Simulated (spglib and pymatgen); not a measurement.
SrZnIn₃ structure problem

```yaml
crystal:
  lattice:
    - [-2.31441, 2.31441, 6.06041]
    - [2.31441, -2.31441, 6.06041]
    - [2.31441, 2.31441, -6.06041]
  atoms:
    - { symbol: Sr, position: [0.00478, 0.00478, 0.00000] }
    - { symbol: Zn, position: [0.61397, 0.61397, 0.00000] }
    - { symbol: In, position: [0.74198, 0.24198, 0.50000] }
    - { symbol: In, position: [0.24198, 0.74198, 0.50000] }
    - { symbol: In, position: [0.39730, 0.39730, 0.00000] }
```

**Question.** Give it as an XYZ file.

**Answer.** 
```xyz
5
Lattice="-2.3144 2.3144 6.0604 2.3144 -2.3144 6.0604 2.3144 2.3144 -6.0604" Properties=species:S:1:pos:R:3 pbc="T T T"
Sr     0.0000     0.0000     0.0579
Zn     0.0000     0.0000     7.4418
In     0.0000     2.3144     2.9330
In     2.3144     0.0000     2.9330
In     0.0000     0.0000     4.8156
```

The structure is the DFT-relaxed one (GGA, GGA+U or r2SCAN) of Materials Project entry mp-1217777. By spglib and pymatgen, symprec 0.01 Å.
